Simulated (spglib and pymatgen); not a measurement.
Space group P4/mbm (No. 127); a = b = 9.4809 Å, c = 2.9296 Å, α = β = γ = 90.00°

| atom | site | symmetry | x | y | z |
|---|---|---|---|---|---|
| Mg | 4g | m.2m | 0.3238 | 0.1762 | 0.0000 |
| Mn | 2a | 4/m.. | 0.0000 | 0.0000 | 0.0000 |
| B | 4g | m.2m | 0.1254 | 0.3746 | 0.0000 |
| Ir | 2c | m.mm | 0.0000 | 0.5000 | 0.5000 |
| Ir | 8j | m.. | 0.0717 | 0.2144 | 0.5000 |

Task: List the strongest reflections for Cu Kα1 radiation (λ = 1.54056 Å).

Result: Simulated powder pattern, Cu Kα1, λ = 1.54056 Å (kinematic, ideal powder, no thermal factors, no anomalous dispersion; the 30 strongest lines at most, above 1 %, up to 2θ = 90°):

```tsv
2θ (°)	d (Å)	I/Imax (%)	hkl
18.70	4.740	11	(200)
20.93	4.240	54	(210)
26.57	3.352	10	(220)
29.77	2.998	54	(310)
30.49	2.930	98	(001)
34.07	2.630	61	(320)
37.28	2.410	41	(211)
37.93	2.370	22	(400)
39.14	2.299	85	(410)
40.33	2.235	12	(330)
40.88	2.206	25	(221)
42.61	2.120	54	(420)
43.14	2.095	100	(311)
46.36	1.957	63	(321)
49.42	1.843	15	(401)
50.41	1.809	59	(411)
51.38	1.777	12	(331)
53.29	1.717	32	(421)
61.84	1.499	18	(620)
63.45	1.465	21	(002)
66.05	1.413	16	(630)
70.13	1.341	29	(710)+(550)
70.51	1.335	20	(621)
71.31	1.321	19	(541)
71.64	1.316	10	(312)
74.02	1.280	14	(322)
74.47	1.273	22	(631)
77.14	1.235	24	(412)
78.37	1.219	53	(711)+(551)
79.46	1.205	18	(422)
```

Coordinates from mp-1189623 of the Materials Project (computed, not measured). By spglib and pymatgen, symprec 0.01 Å.
